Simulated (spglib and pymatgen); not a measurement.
Space group I4/mmm (No. 139); a = 6.496 Å, b = 6.496 Å, c = 9.617 Å, α = 90.00°, β = 90.00°, γ = 90.00°

```
atom  site  symmetry       x       y       z
----  ----  --------  ------  ------  ------
K       2b     4/mmm  0.0000  0.0000  0.5000
Cs      4d      -4m2  0.0000  0.5000  0.2500
Pd      2a     4/mmm  0.0000  0.0000  0.0000
F       8h      m.2m  0.2177  0.2177  0.0000
F       4e       4mm  0.0000  0.0000  0.2317
```

In the conventional cell, repeated periodically, the F atom at (0.2177, 0.2177, 0.0000) of the first cell is replaced by Sc; no atom relaxes.

**Question.** Which space group has the crystal after this change?

**Answer.** Orthorhombic, point group mm2 (order 4, from 16), Pearson symbol oS40. (No energy is implied.) Sites in one of the equivalent settings:

Space group Amm2 (No. 38); a = 9.617 Å, b = 9.187 Å, c = 9.187 Å, α = 90.00°, β = 90.00°, γ = 90.00°

| atom | site | symmetry | x | y | z |
|---|---|---|---|---|---|
| K | 2a | mm2 | 0.0000 | 0.0000 | 0.5000 |
| Cs | 8f | 1 | 0.2500 | 0.2500 | 0.2500 |
| Pd | 2a | mm2 | 0.0000 | 0.0000 | 0.0000 |
| Sc | 2a | mm2 | 0.0000 | 0.0000 | 0.2177 |
| F | 2a | mm2 | 0.0000 | 0.0000 | 0.7823 |
| F | 4d | m.. | 0.0000 | 0.2177 | 0.0000 |
| F | 4c | .m. | 0.2317 | 0.0000 | 0.0000 |
| F | 4c | .m. | 0.2683 | 0.0000 | 0.5000 |
| K | 2b | mm2 | 0.5000 | 0.5000 | 0.5000 |
| Pd | 2b | mm2 | 0.5000 | 0.0000 | 0.5000 |
| F | 2b | mm2 | 0.5000 | 0.5000 | 0.2177 |
| F | 2b | mm2 | 0.5000 | 0.5000 | 0.7823 |
| F | 4e | m.. | 0.5000 | 0.2177 | 0.5000 |

The structure is the DFT-relaxed one (GGA, GGA+U or r2SCAN) of Materials Project entry mp-1205635. Worked out with spglib and pymatgen to 0.01 Å.
